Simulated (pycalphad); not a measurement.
**Effect of Mn content in Al-Mn-Fe**

CALPHAD calculation (pycalphad, COST 507 light-alloy database (1999)), 1 atm. The database dates from 1999; later assessments differ in places, in temperatures and in the compounds included. Phase fractions are per mole of atoms.

Question: One of these alloys has its liquidus at 817 °C, its solidus at 658 °C, and holds FCC_A1 0.60, AL6MN 0.40 at 252 °C. Which?
A) Al-10.16Mn-0.62Fe (at.%)
B) Al-20.32Mn-0.62Fe (at.%)
C) Al-15.24Mn-0.62Fe (at.%)
D) Al-1.27Mn-0.62Fe (at.%)
E) Al-5.08Mn-0.62Fe (at.%)
F) Al-2.54Mn-0.62Fe (at.%)

Answer: E, Al-5.08Mn-0.62Fe (at.%). The others: Al-1.27Mn-0.62Fe (at.%), liquidus 705, solidus 656; Al-2.54Mn-0.62Fe (at.%), liquidus 740, solidus 657; Al-10.16Mn-0.62Fe (at.%), liquidus 899, solidus 658; Al-15.24Mn-0.62Fe (at.%), liquidus 951, solidus 712; Al-20.32Mn-0.62Fe (at.%), liquidus 1003, solidus 922

Database names, with the compositions (at.%) that they take in these runs: AL6MN: Al 86 Mn 9-14 Fe 1-5. FCC_A1 is fcc.
